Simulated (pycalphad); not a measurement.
An equivalent pycalphad script:

```python
from pycalphad import Database, equilibrium, calculate, variables as v
import numpy as np
db = Database('COST507.tdb')
comps = ['Y', 'CU', 'VA']
phases = ['BCC_A2', 'CU2Y_H', 'CU2Y_R', 'CU4Y', 'CU6Y', 'CU7Y2', 'CUY', 'FCC_A1', 'HCP_A3', 'LIQUID']
eq = equilibrium(db, comps, phases, {v.X('CU'): 0.1005, v.T: np.arange(1950, 499, -75), v.P: 101325, v.N: 1}, output=['HM', 'SM'])
```

All values are pycalphad results on the COST 507 light-alloy database (1999) (1 atm), not direct measurements. The data set is of 1999 and partly superseded. Amounts are mole fractions of atoms. Diffusion is slow at the low end, where real alloys seldom reach equilibrium.

Results at three of the temperatures:

```
T = 1875.00 K, P = 101325 Pa, N = 1 mol of atoms
G = -143501 J/mol, H = 61446 J/mol, S = 109.31 J/(mol K)  (SER reference)
chemical potentials (J/mol): Y -139719, Cu -177357
phase             fraction       x(Y)      x(Cu)
LIQUID              1.0000     0.8995     0.1005
```

```
T = 900.00 K, P = 101325 Pa, N = 1 mol of atoms
G = -53839 J/mol, H = 12593 J/mol, S = 73.81 J/(mol K)  (SER reference)
chemical potentials (J/mol): Y -50820, Cu -80860
phase             fraction       x(Y)      x(Cu)
HCP_A3              0.7990     1.0000   2.52e-07
CUY                 0.2010     0.5000     0.5000
```

```
T = 600.00 K, P = 101325 Pa, N = 1 mol of atoms
G = -33382 J/mol, H = 3762 J/mol, S = 61.91 J/(mol K)  (SER reference)
chemical potentials (J/mol): Y -29848, Cu -65011
phase             fraction       x(Y)      x(Cu)
HCP_A3              0.7990     1.0000   1.23e-08
CUY                 0.2010     0.5000     0.5000
```

Changes of the phase set, refined by bisection:

| T (K) | phases above | phases below |
|---|---|---|
| 1670.0 | LIQUID | HCP_A3 + LIQUID |
| 1070.0 | HCP_A3 + LIQUID | CUY + HCP_A3 |

Database names, with the compositions (at.%) that they take in these runs: CUY: Y 50 Cu 50. HCP_A3 is hcp.
